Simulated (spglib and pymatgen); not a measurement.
Input:

```
CELL_PARAMETERS angstrom
      5.78485     0.00000     0.00000
      0.00000     5.78485     0.00000
      0.00000     0.00000    10.62878
ATOMIC_POSITIONS crystal
  Ga 0.00000 0.50000 0.25000
  Ga 0.50000 0.00000 0.75000
  Cu 0.00000 0.00000 0.00000
  Cu 0.00000 0.00000 0.50000
  Br 0.23871 0.26465 0.12395
  Br 0.26465 0.76129 0.87605
  Br 0.76129 0.73535 0.12395
  Br 0.73535 0.23871 0.87605
  Br 0.23871 0.73535 0.37605
  Br 0.26465 0.23871 0.62395
  Br 0.76129 0.26465 0.37605
  Br 0.73535 0.76129 0.62395
```

Reduce this cell to its standard setting and name the space group.

Tetragonal, point group -42m, Pearson symbol tP12; the primitive cell holds 12 atoms. Sites, in one of the equivalent choices of origin:

Space group P-42c (No. 112); a = b = 5.785 Å, c = 10.629 Å, α = β = γ = 90.00°

```tsv
atom	site	symmetry	x	y	z
Ga	2d	222.	0.0000	0.5000	0.2500
Cu	2e	-4..	0.0000	0.0000	0.0000
Br	8n	1	0.2387	0.2646	0.1240
```

Coordinates from mp-1212660 of the Materials Project (computed, not measured). (spglib and pymatgen; tolerance 0.01 Å.)
